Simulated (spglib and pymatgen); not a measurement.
**Ir₃Rh in I4/mmm**

Space group I4/mmm (No. 139); a = 3.8382 Å, b = 3.8382 Å, c = 7.6854 Å, α = 90.00°, β = 90.00°, γ = 90.00°

| atom | site | symmetry | x | y | z |
|---|---|---|---|---|---|
| Ir | 4d | -4m2 | 0.0000 | 0.5000 | 0.2500 |
| Ir | 2b | 4/mmm | 0.0000 | 0.0000 | 0.5000 |
| Rh | 2a | 4/mmm | 0.0000 | 0.0000 | 0.0000 |

**Question.** Generate every atomic position in the conventional cell.

**Answer.** 8 atoms, in fractional coordinates:

| atom | x | y | z |
|---|---|---|---|
| Ir | 0.0000 | 0.5000 | 0.2500 |
| Ir | 0.0000 | 0.5000 | 0.7500 |
| Ir | 0.5000 | 0.0000 | 0.2500 |
| Ir | 0.5000 | 0.0000 | 0.7500 |
| Ir | 0.0000 | 0.0000 | 0.5000 |
| Ir | 0.5000 | 0.5000 | 0.0000 |
| Rh | 0.0000 | 0.0000 | 0.0000 |
| Rh | 0.5000 | 0.5000 | 0.5000 |

Structure: Materials Project mp-863709, relaxed with DFT. By spglib and pymatgen, symprec 0.01 Å.
